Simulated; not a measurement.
Consider KRuO3 (cubic perovskite) (Pm-3m).

The structure was built from a prototype and need not be the compound's stable phase.

```xyz
5
Lattice="0.0000 -3.8149 0.0000 0.0000 0.0000 3.8149 -3.8149 0.0000 0.0000" Properties=species:S:1:pos:R:3 pbc="T T T"
K     0.0000    0.0000    0.0000
Ru   -1.9074   -1.9074    1.9074
O     0.0000   -1.9074    1.9074
O    -1.9074   -1.9074    0.0000
O    -1.9074    0.0000    1.9074
```

The structure was relaxed with LDA. The structure type comes from a generator and need not be one that this composition takes. The structure was generated from a model, not taken from a measurement. The runs that relaxed it are not among those shown. The program's search for lower electronic states was switched off, so nothing shows that the state found is the lowest. PAW set soft_2, made with PBE.

A constrained-RPA run (non-magnetic LDA; Ru d + anion p, bands v11 to c3, 4×4×4 mesh, medium accuracy) builds 14 functions on bands 15 eV wide, with 21.0 electrons in the window. The bare on-site interaction is 17.4 eV and the bare J 0.67 eV.

**Question.** What U and J survive the screening?

On the Ru d shell, U = 9.03 eV (52 % of the bare value), U′ = 7.96 eV, J = 0.53 eV.

The parent state is non-magnetic and the interaction static (zero frequency); U depends on the window and the orbitals, so it belongs to this model alone. A window that holds the anion p bands defines a model with explicit ligands; its U belongs to that model and is not the U of DFT+U.

Run time: 2.2 min on 4 threads of Arm Neoverse V2, shared host (SCF and constrained RPA, LDA, KRuO3, 5 atoms, k-mesh 8×8×8, cutoff 420 eV, screening k-mesh 4×4×4).

[Paths, hosts, dates, memory and timing lines, banners, echoed tables and standing remarks are left out of the program output.]

[Logs are printed without paths, hosts, clocks, repeated set-up lines and the standing remarks that a program may print on its own settings, such as how far it seeks lower states.]

[Runs of the session that timed out or met a known fault of the program may be left out.]

[Hosts, paths, dates, database ids (printed as entryN), source tags and the programs' standing remarks are cut or masked in the printed files.]
